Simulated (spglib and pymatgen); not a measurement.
# NiPt in P4/mmm

```cif
data_NiPt
_chemical_formula_sum 'Ni1 Pt1'
_space_group_name_H-M_alt 'P4/mmm'
_space_group_IT_number 123
_space_group_name_Hall '-P 4 2'
_cell_length_a 2.70994
_cell_length_b 2.70994
_cell_length_c 3.57832
_cell_angle_alpha 90.000
_cell_angle_beta 90.000
_cell_angle_gamma 90.000
loop_
_atom_site_label
_atom_site_type_symbol
_atom_site_symmetry_multiplicity
_atom_site_Wyckoff_symbol
_atom_site_fract_x
_atom_site_fract_y
_atom_site_fract_z
_atom_site_occupancy
Ni1 Ni 1 d 0.50000 0.50000 0.50000 1
Pt1 Pt 1 a 0.00000 0.00000 0.00000 1
```

Task: Decompose the zone-centre vibrations into irreducible representations and say which are IR or Raman active.

Result: Point group 4/mmm, 2 atoms in the primitive cell, 6 modes. Γ = 2A2u + 2Eu. Acoustic: A2u + Eu. IR active: A2u + Eu. Raman active: none. Silent: none. (Labels as in phonopy's character tables, standard setting.)

Structure: Materials Project mp-945, relaxed with DFT. Analysis: spglib and pymatgen, 0.01 Å.
